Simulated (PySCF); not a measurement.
(1-fluorocyclopropyl)methanol (C4H7FO), SMILES OCC1(F)CC1.

Geometry: TPSSh-D3(BJ)/def2-SVP. One conformer was computed; it need not be the lowest.

Computed with TPSSh-D3(BJ)/def2-SVP (PySCF).

Frequencies are harmonic and unscaled.

```csv
mode,ν (cm⁻¹),IR (km/mol),Raman (Å⁴/amu),depolarisation,moving atoms (share of kinetic energy)
1,100,5.3,0.1,0.73,"O 34 %, C 24 %, H 23 %, F 18 %"
2,200,3.4,0.1,0.69,"O 31 %, C 30 %, H 26 %, F 13 %"
3,311,11.9,0.4,0.45,"H 51 %, C 36 %, F 11 %"
4,326,11.2,1.0,0.55,"H 34 %, C 27 %, F 26 %, O 13 %"
5,414,68.0,0.4,0.56,"H 41 %, C 29 %, F 23 %"
6,419,52.9,4.5,0.68,"H 62 %, C 19 %, F 16 %"
7,546,14.4,6.7,0.49,"C 55 %, H 20 %, O 18 %"
8,741,16.5,4.8,0.53,"H 44 %, C 38 %, F 18 %"
9,758,7.1,3.7,0.45,"H 74 %, C 20 %"
10,881,9.0,1.9,0.75,"H 69 %, C 23 %"
11,908,4.6,5.8,0.64,"H 60 %, C 37 %"
12,938,22.0,4.7,0.64,"H 50 %, C 34 %, F 16 %"
13,996,11.4,9.4,0.29,"C 51 %, H 46 %"
14,1049,12.2,2.4,0.36,"H 54 %, C 43 %"
15,1055,47.5,5.0,0.40,"C 55 %, H 41 %"
16,1069,5.4,3.9,0.74,"C 56 %, H 44 %"
17,1094,105.8,4.1,0.45,"C 43 %, O 38 %, H 18 %"
18,1175,0.0,4.7,0.75,"H 78 %, C 22 %"
19,1192,10.3,4.4,0.60,"H 77 %, C 20 %"
20,1298,46.8,0.9,0.42,"C 60 %, H 36 %"
21,1354,31.8,15.8,0.28,"H 59 %, C 39 %"
22,1374,8.9,7.1,0.74,"H 77 %, C 18 %"
23,1432,5.3,9.0,0.74,"H 88 %, C 11 %"
24,1437,52.6,3.2,0.65,"H 74 %, C 23 %"
25,1489,1.1,11.6,0.72,"H 90 %, C 10 %"
26,1509,10.0,4.6,0.51,"C 55 %, H 45 %"
27,2982,67.0,142.8,0.19,H 94 %
28,3105,21.0,54.3,0.51,"H 91 %, C 9 %"
29,3129,8.0,81.8,0.16,H 95 %
30,3134,3.7,152.4,0.05,H 95 %
31,3225,0.7,94.8,0.74,"H 89 %, C 11 %"
32,3236,4.4,42.9,0.69,"H 89 %, C 11 %"
33,3763,35.8,59.7,0.24,H 94 %
```
